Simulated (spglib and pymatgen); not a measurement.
```
CELL_PARAMETERS angstrom
     -1.57603     2.28139     3.54962
      1.57603    -2.28139     3.54962
      1.57603     2.28139    -3.54962
ATOMIC_POSITIONS crystal
  Fe 0.00000 0.00000 0.00000
  B  0.70657 0.50000 0.20657
  B  0.29343 0.50000 0.79343
  W  0.70320 0.20320 0.50000
  W  0.29680 0.79680 0.50000
```

**Question.** Give it as an XYZ file.

**Answer.** 
```xyz
5
Lattice="-1.5760 2.2814 3.5496 1.5760 -2.2814 3.5496 1.5760 2.2814 -3.5496" Properties=species:S:1:pos:R:3 pbc="T T T"
Fe     0.0000     0.0000     0.0000
B      0.0000     0.9425     3.5496
B      1.5760     1.3389     0.0000
W      0.0000     2.2814     1.4426
W      1.5760     0.0000     2.1071
```

Coordinates from mp-1068296 of the Materials Project (computed, not measured). (spglib and pymatgen; tolerance 0.01 Å.)
